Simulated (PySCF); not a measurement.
Gas-phase reaction: C4H8 (cyclic) → 2 C2H2 (acetylene) + 2 H2

Method: PySCF energies (xtb for GFN2) plus ideal-gas RRHO corrections (1 bar). The comparison is the NASA 1993 polynomial table, which mixes measured and estimated data. † marks an energy on the PBE0/def2-TZVP geometry and frequencies; other levels use their own. MP2 freezes the core. 6-31G* has spherical d functions here. All species are closed-shell singlets. B3LYP is the form with VWN-RPA correlation. MP2 isn't extrapolated to the basis-set limit. The table's entry may be an old estimate for C4H8 (cyclic) (not checked at source).

| level | ΔH°(298 K), kJ |
|---|---|
| table | 428.0 |
| B3LYP/def2-TZVP† | 410.3 |
| GFN2-xTB | 562.5 |
| HF/6-31G* | 468.6 |
| M06-2X/def2-TZVP† | (withheld) |
| MP2/def2-SVP† | 469.7 |
| PBE/def2-SVP | (withheld) |
| PBE0/def2-SVP† | (withheld) |
| ωB97M-V/def2-TZVP† | (withheld) |
| ωB97X-V/def2-TZVP† | 492.7 |

Problem. Some entries are withheld; supply them.

Solution. 
- M06-2X/def2-TZVP†, ΔH°(298 K), kJ: 441.7
- PBE/def2-SVP, ΔH°(298 K), kJ: 522.9
- PBE0/def2-SVP†, ΔH°(298 K), kJ: 562.7
- ωB97M-V/def2-TZVP†, ΔH°(298 K), kJ: 458.3
